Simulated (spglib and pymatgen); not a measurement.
**Sr$_{3}$IrN$_{3}$: a form to analyse**

Sr3IrN3: hexagonal, a = 7.7034 Å, b = 7.7034 Å, c = 5.3034 Å, α = 90.00°, β = 90.00°, γ = 120.00°.

Compute d for (-1 0 1) and (-1 0 3) and their interplanar angle.

d(-1 0 1) = 4.151 Å, d(-1 0 3) = 1.709 Å, angle between normals 23.6°; both lie in the zone [010].

Give the spacings of the planes (1 -2 3) and (3 -1 -1) and the angle between them.

d(1 -2 3) = 1.607 Å, d(3 -1 -1) = 2.277 Å, angle between normals 105.5°; both lie in the zone [121].

Compute d for (2 0 -1) and (3 1 -2) and their interplanar angle.

d(2 0 -1) = 2.824 Å, d(3 1 -2) = 1.517 Å, angle between normals 11.9°; both lie in the zone [112].

Coordinates from mp-1029741 of the Materials Project (computed, not measured). Worked out with spglib and pymatgen to 0.01 Å.
